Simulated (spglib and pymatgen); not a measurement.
La₅Pb₃ in P6₃/mcm

Space group P6₃/mcm (No. 193); a = b = 9.590 Å, c = 7.140 Å, α = β = 90.00°, γ = 120.00°

```
atom  site  symmetry       x       y       z
----  ----  --------  ------  ------  ------
La      4d       3.2  0.3333  0.6667  0.0000
La      6g       m2m  0.2436  0.2436  0.7500
Pb      6g       m2m  0.3928  0.3928  0.2500
```

All Pb atoms are moved by 0.15 Å along [100], the rest is kept.

Question: Which space group has the crystal after this change?

Answer: Orthorhombic, point group mm2 (order 4, from 24), Pearson symbol oS32. (No energy is implied.) Sites in one of the equivalent settings:

Space group Amm2 (No. 38); a = 7.1402 Å, b = 16.6101 Å, c = 9.5898 Å, α = β = γ = 90.00°

```
atom  site  symmetry       x       y       z
----  ----  --------  ------  ------  ------
La      8f         1  0.2500  0.3333  0.0000
La      4e       m..  0.5000  0.3782  0.3782
La      4d       m..  0.0000  0.1218  0.1218
La      2b       mm2  0.5000  0.5000  0.7436
La      2a       mm2  0.0000  0.0000  0.7564
Pb      4e       m..  0.5000  0.1964  0.2121
Pb      4d       m..  0.0000  0.3036  0.3192
Pb      2b       mm2  0.5000  0.5000  0.1228
Pb      2a       mm2  0.0000  0.0000  0.4085
```

Structure: Materials Project mp-1105896, relaxed with DFT. By spglib and pymatgen, symprec 0.01 Å.
